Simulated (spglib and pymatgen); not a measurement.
## Rb2AgMoCl6: a form to analyse

```yaml
crystal:
  lattice:
    - [0.00000, 5.20643, 5.20643]
    - [5.20643, 0.00000, 5.20643]
    - [5.20643, 5.20643, 0.00000]
  atoms:
    - { symbol: Rb, position: [0.75000, 0.75000, 0.75000] }
    - { symbol: Rb, position: [0.25000, 0.25000, 0.25000] }
    - { symbol: Ag, position: [0.50000, 0.50000, 0.50000] }
    - { symbol: Mo, position: [0.00000, 0.00000, 0.00000] }
    - { symbol: Cl, position: [0.76278, 0.23722, 0.23722] }
    - { symbol: Cl, position: [0.23722, 0.76278, 0.76278] }
    - { symbol: Cl, position: [0.23722, 0.76278, 0.23722] }
    - { symbol: Cl, position: [0.76278, 0.23722, 0.76278] }
    - { symbol: Cl, position: [0.23722, 0.23722, 0.76278] }
    - { symbol: Cl, position: [0.76278, 0.76278, 0.23722] }
```

Q: Compute the reciprocal basis b1, b2, b3 (a_i·b_j = 2π δ_ij).

A: rows in 1/Å:
```
-0.6034   0.6034   0.6034
 0.6034  -0.6034   0.6034
 0.6034   0.6034  -0.6034
```

Zone volume 0.8788 Å⁻³.

Q: How many irreducible k-points remain of a Γ-centred 7×7×7 mesh, with time reversal?

A: 20 of 343.

Coordinates from mp-1110796 of the Materials Project (computed, not measured). Worked out with spglib and pymatgen to 0.01 Å.
